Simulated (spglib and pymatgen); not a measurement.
Space group Fm-3c (No. 226); a = 10.1184 Å, b = 10.1184 Å, c = 10.1184 Å, α = 90.00°, β = 90.00°, γ = 90.00°

```tsv
atom	site	symmetry	x	y	z
Lu	8a	432	0.2500	0.2500	0.2500
Be	96i	m..	0.0000	0.1146	0.1771
Be	8b	m-3.	0.0000	0.0000	0.0000
```

### Question
Which reflections appear in the electron diffraction pattern down [111]?

### Answer
one of each Friedel pair, out to 0.56 1/Å (kinematic intensities, thin crystal, no double diffraction; above 0.5 % of the strongest):

```
hkl      g (1/Å)  d (Å)  I (%)
-------  -------  -----  -----
2 0 -2     0.280  3.577     58
2 -2 0     0.280  3.577     58
0 2 -2     0.280  3.577     58
4 -2 -2    0.484  2.065    100
2 2 -4     0.484  2.065    100
2 -4 2     0.484  2.065    100
4 0 -4     0.559  1.789     13
4 -4 0     0.559  1.789     13
0 4 -4     0.559  1.789     13
```

Coordinates from mp-976039 of the Materials Project (computed, not measured). Worked out with spglib and pymatgen to 0.01 Å.
